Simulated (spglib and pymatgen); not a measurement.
```yaml
crystal:
  lattice:
    - [5.11320, 0.00000, 0.00000]
    - [-2.32852, 6.48254, 0.00000]
    - [-1.03235, -0.74230, 9.06679]
  atoms:
    - { symbol: Mn, position: [0.00000, 0.00000, 0.00000] }
    - { symbol: Mn, position: [0.50000, 0.50000, 0.50000] }
    - { symbol: H, position: [0.59220, 0.62930, 0.86580] }
    - { symbol: H, position: [0.40780, 0.37070, 0.13420] }
    - { symbol: H, position: [0.45130, 0.73820, 0.98240] }
    - { symbol: H, position: [0.54870, 0.26180, 0.01760] }
    - { symbol: Mo, position: [0.20550, 0.90750, 0.60090] }
    - { symbol: Mo, position: [0.79450, 0.09250, 0.39910] }
    - { symbol: Se, position: [0.15180, 0.69020, 0.24550] }
    - { symbol: Se, position: [0.84820, 0.30980, 0.75450] }
    - { symbol: O, position: [0.62640, 0.74100, 0.94420] }
    - { symbol: O, position: [0.37360, 0.25900, 0.05580] }
    - { symbol: O, position: [0.21340, 0.78250, 0.07940] }
    - { symbol: O, position: [0.78660, 0.21750, 0.92060] }
    - { symbol: O, position: [0.34340, 0.53260, 0.27450] }
    - { symbol: O, position: [0.65660, 0.46740, 0.72550] }
    - { symbol: O, position: [0.37580, 0.91240, 0.37690] }
    - { symbol: O, position: [0.62420, 0.08760, 0.62310] }
    - { symbol: O, position: [0.26170, 0.66700, 0.60710] }
    - { symbol: O, position: [0.73830, 0.33300, 0.39290] }
    - { symbol: O, position: [0.84310, 0.81190, 0.49130] }
    - { symbol: O, position: [0.15690, 0.18810, 0.50870] }
    - { symbol: O, position: [0.14730, 0.96740, 0.78030] }
    - { symbol: O, position: [0.85270, 0.03260, 0.21970] }
```

Question: Give the reciprocal lattice vectors (with 2π) and the volume of the Brillouin zone.

Answer: rows in 1/Å:
```
1.2288  0.4414  0.1761
0.0000  0.9692  0.0794
0.0000  0.0000  0.6930
```

Zone volume 0.8254 Å⁻³.

Question: Reduce the Γ-centred 6×4×4 Monkhorst–Pack mesh by symmetry and time reversal: how many points are left?

Answer: 52 of 96.

The structure is the DFT-relaxed one (GGA, GGA+U or r2SCAN) of Materials Project entry mp-1192298. Analysis: spglib and pymatgen, 0.01 Å.
